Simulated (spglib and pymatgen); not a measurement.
An unreduced description of a crystal follows.

```
CELL_PARAMETERS angstrom
     -4.73228     4.22420     8.83210
     -2.70512    -4.22420     0.00000
      0.00000    -8.44840     0.00000
ATOMIC_POSITIONS crystal
  Al 0.15012 0.78232 0.83768
  Al 0.97900 0.65184 0.55116
  Al 0.47900 0.15184 0.31736
  Al 0.65012 0.28232 0.07148
  Ge 0.81456 0.96708 0.66840
  Ge 0.31456 0.46708 0.72044
  H  0.49695 0.38721 0.48892
  H  0.99695 0.88721 0.16218
  H  0.63217 0.04695 0.89992
  H  0.13217 0.54695 0.22666
  O  0.30404 0.02026 0.31511
  O  0.65355 0.27363 0.30411
  O  0.82508 0.41390 0.07373
  O  0.47557 0.16053 0.08473
  O  0.97557 0.66053 0.77167
  O  0.52099 0.05899 0.60074
  O  0.02099 0.55899 0.40262
  O  0.60813 0.37517 0.78810
  O  0.32508 0.91390 0.87881
  O  0.15355 0.77363 0.61717
  O  0.10813 0.87517 0.98622
  O  0.80404 0.52026 0.51003
```

### Question
Reduce this cell to its standard setting and name the space group.

### Answer
Monoclinic, point group 2/m, Pearson symbol mS44; the primitive cell holds 22 atoms. Sites, in one of the equivalent choices of origin:

Space group C2/c (No. 15); a = 5.410 Å, b = 8.448 Å, c = 9.062 Å, α = γ = 90.00°, β = 102.93°

```csv
atom,site,symmetry,x,y,z
Al,8f,1,0.4246,0.1331,0.0856
Ge,4e,2,0.0000,0.2760,0.2500
H,8f,1,0.0513,0.0866,0.5676
O,8f,1,0.0728,0.4065,0.4110
O,8f,1,0.2713,0.1525,0.2605
O,8f,1,0.3992,0.3491,0.0436
```

Structure: Materials Project mp-643346, relaxed with DFT. (spglib and pymatgen; tolerance 0.01 Å.)
